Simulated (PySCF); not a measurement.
PySCF input file for Mg(GeH3)(OSiH3) (GeH6MgOSi), SMILES [SiH3][O][Mg][GeH3], HF/pcSseg-1. Geometry: B3LYP-D3(BJ)/def2-SVP. The structure was generated by enumeration; whether it is a known compound was not checked. The values are those of a single conformer.

```python
import numpy as np
from pyscf import gto, scf, dft
from pyscf.prop.nmr import rhf as nmr

mol = gto.M(
    atom='''
    Mg    0.00000000   -0.00000000   -0.23580488
    Ge   -0.00000000    0.00000000    2.33018361
    H     0.78727382    1.18996667    2.93630762
    H    -1.42417828    0.08681580    2.93630762
    H     0.63690446   -1.27678247    2.93630761
    O    -0.00000000   -0.00000000   -2.04020960
    Si    0.00000000    0.00000000   -3.68158127
    H     0.69815928   -1.20748845   -4.22710839
    H     0.69663602    1.20836790   -4.22710839
    H    -1.39479531   -0.00087946   -4.22710839
    ''',
    basis='pcSseg-1',
    charge=0,
    spin=0,
    max_memory=1600,
    verbose=3,
)
mf = scf.RHF(mol)
mf.conv_tol = 1e-10
mf.max_cycle = 100
mf.kernel()
n = nmr.NMR(mf)
n.verbose = 2
n.max_cycle_cphf = 60
sigma = n.kernel()
print('atom   isotropic/ppm   span/ppm')
for i, s in enumerate(sigma):
    w = np.linalg.eigvalsh((s + s.T) / 2)
    print(f'{mol.atom_symbol(i):2s}{i + 1:3d} {w.mean():14.3f} {w[2] - w[0]:11.3f}')
```

Program output:

```
converged SCF energy = -2642.0652485623
atom   isotropic/ppm   span/ppm
Mg  1        517.259     290.669
Ge  2       1898.521      97.766
H   3         28.796      17.381
H   4         28.796      17.381
H   5         28.796      17.381
O   6        347.606       8.159
Si  7        444.870     108.486
H   8         27.250       8.180
H   9         27.250       8.180
H  10         27.250       8.180
```

The calculation finished and met its thresholds.
